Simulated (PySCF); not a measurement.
BHN, SMILES [B]=N (connectivity only; charge and spin as stated), charge +1, multiplicity 1.

Coordinates come from a ωB97X-D3(BJ)/def2-TZVPD optimisation. The multiplicity is an assumed one; other spin states were not compared. The isomer is the one that the SMILES or the coordinates give; other isomers of the formula were not compared.

Two levels are set side by side: TDDFT-PBE/def2-TZVPD (PySCF) and TDDFT-B3LYP/def2-TZVPD (PySCF). Vertical, same geometry. The lowest singlet is HOMO−1→LUMO 101 % with PBE and HOMO→LUMO 107 % with the other functional; states are paired by order. Differences are taken from unrounded values.

| quantity | TDDFT-B3LYP | TDDFT-PBE | TDDFT-PBE minus TDDFT-B3LYP |
|---|---|---|---|
| lowest singlet excitation (eV) | 0.47 | 0.49 | 0.02 |
| lowest triplet excitation (TDA) (eV) | 5.67 | 5.49 | -0.18 |
| first bright state (f over 0.05) (eV) | 11.43 | 11.29 | -0.14 |
| its oscillator strength | 0.06 | 0.06 | 0.00 |

Rough cost on one machine, each run with all the roots and properties that it gave: TDDFT-B3LYP against TDDFT-PBE about 3 times.
